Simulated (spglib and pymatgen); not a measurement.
Na$_{7}$AlH$_{2}$C$_{4}$(O$_{3}$F)$_{4}$: a form to analyse

This cell was written in a non-standard basis with a shifted origin.

```cif
data_C4H2AlF4Na7O12
_chemical_formula_sum 'Al1 C4 F4 H2 Na7 O12'
_space_group_name_H-M_alt 'P 1'
_space_group_IT_number 1
_cell_length_a 11.43204
_cell_length_b 8.91759
_cell_length_c 11.71517
_cell_angle_alpha 33.638
_cell_angle_beta 52.566
_cell_angle_gamma 80.104
loop_
_space_group_symop_operation_xyz
  'x, y, z'
loop_
_atom_site_label
_atom_site_type_symbol
_atom_site_fract_x
_atom_site_fract_y
_atom_site_fract_z
_atom_site_occupancy
Al1 Al 0.75803 0.88821 0.84847 1
C1 C 0.87103 0.60181 0.42017 1
C2 C 0.36913 0.12201 0.91317 1
C3 C 0.14693 0.65441 0.78377 1
C4 C 0.64503 0.17461 0.27677 1
F1 F 0.47193 0.57261 0.26967 1
F2 F 0.65173 0.81481 0.81367 1
F3 F 0.86433 0.96161 0.88327 1
F4 F 0.04413 0.20381 0.42727 1
H1 H 0.48583 0.60971 0.61747 1
H2 H 0.03023 0.16671 0.07947 1
Na1 Na 0.37753 0.70561 0.38617 1
Na2 Na 0.75803 0.38821 0.34847 1
Na3 Na 0.25803 0.38821 0.34847 1
Na4 Na 0.25803 0.88821 0.84847 1
Na5 Na 0.64313 0.57531 0.80327 1
Na6 Na 0.87293 0.20111 0.89367 1
Na7 Na 0.13853 0.07081 0.31077 1
O1 O 0.65043 0.36171 0.23897 1
O2 O 0.51453 0.78221 0.61637 1
O3 O 0.12673 0.76611 0.81467 1
O4 O 0.38933 0.01031 0.88227 1
O5 O 0.76333 0.37301 0.99017 1
O6 O 0.86563 0.41471 0.45797 1
O7 O 0.26513 0.87901 0.48387 1
O8 O 0.48673 0.52641 0.58897 1
O9 O 0.00153 0.99421 0.08057 1
O10 O 0.25093 0.89741 0.21307 1
O11 O 0.75273 0.40341 0.70677 1
O12 O 0.02933 0.25001 0.10797 1
```

Question: What is the symmetry of this crystal? Give space group, standard cell and sites.

Answer: Triclinic, point group -1, Pearson symbol aP30; the primitive cell holds 30 atoms. Sites, in one of the equivalent choices of origin:

Space group P-1 (No. 2); a = 6.543 Å, b = 6.762 Å, c = 8.918 Å, α = 80.39°, β = 82.66°, γ = 61.56°

```json
[
 {"atom": "Na", "site": "1a", "symmetry": "-1", "x": "0.0000", "y": "0.0000", "z": "0.0000"},
 {"atom": "Na", "site": "1c", "symmetry": "-1", "x": "0.0000", "y": "0.5000", "z": "0.0000"},
 {"atom": "Na", "site": "1d", "symmetry": "-1", "x": "0.5000", "y": "0.0000", "z": "0.0000"},
 {"atom": "Na", "site": "2i", "symmetry": "1", "x": "0.3399", "y": "0.3851", "z": "0.6419"},
 {"atom": "Na", "site": "2i", "symmetry": "1", "x": "0.6572", "y": "0.1195", "z": "0.3551"},
 {"atom": "Al", "site": "1e", "symmetry": "-1", "x": "0.5000", "y": "0.5000", "z": "0.0000"},
 {"atom": "H", "site": "2i", "symmetry": "1", "x": "0.0032", "y": "0.7722", "z": "0.5095"},
 {"atom": "C", "site": "2i", "symmetry": "1", "x": "0.1758", "y": "0.1111", "z": "0.2985"},
 {"atom": "C", "site": "2i", "symmetry": "1", "x": "0.1847", "y": "0.6130", "z": "0.2853"},
 {"atom": "O", "site": "2i", "symmetry": "1", "x": "0.6425", "y": "0.0071", "z": "0.6262"},
 {"atom": "O", "site": "2i", "symmetry": "1", "x": "0.0308", "y": "0.7713", "z": "0.6213"},
 {"atom": "O", "site": "2i", "symmetry": "1", "x": "0.1651", "y": "0.1313", "z": "0.1559"},
 {"atom": "O", "site": "2i", "symmetry": "1", "x": "0.0244", "y": "0.2565", "z": "0.6619"},
 {"atom": "O", "site": "2i", "symmetry": "1", "x": "0.2171", "y": "0.6076", "z": "0.1360"},
 {"atom": "O", "site": "2i", "symmetry": "1", "x": "0.3530", "y": "0.4947", "z": "0.3735"},
 {"atom": "F", "site": "2i", "symmetry": "1", "x": "0.6411", "y": "0.6063", "z": "0.1082"},
 {"atom": "F", "site": "2i", "symmetry": "1", "x": "0.6351", "y": "0.2139", "z": "0.1056"}
]
```

The structure is the DFT-relaxed one (GGA, GGA+U or r2SCAN) of Materials Project entry mp-707443. Analysis: spglib and pymatgen, 0.01 Å.
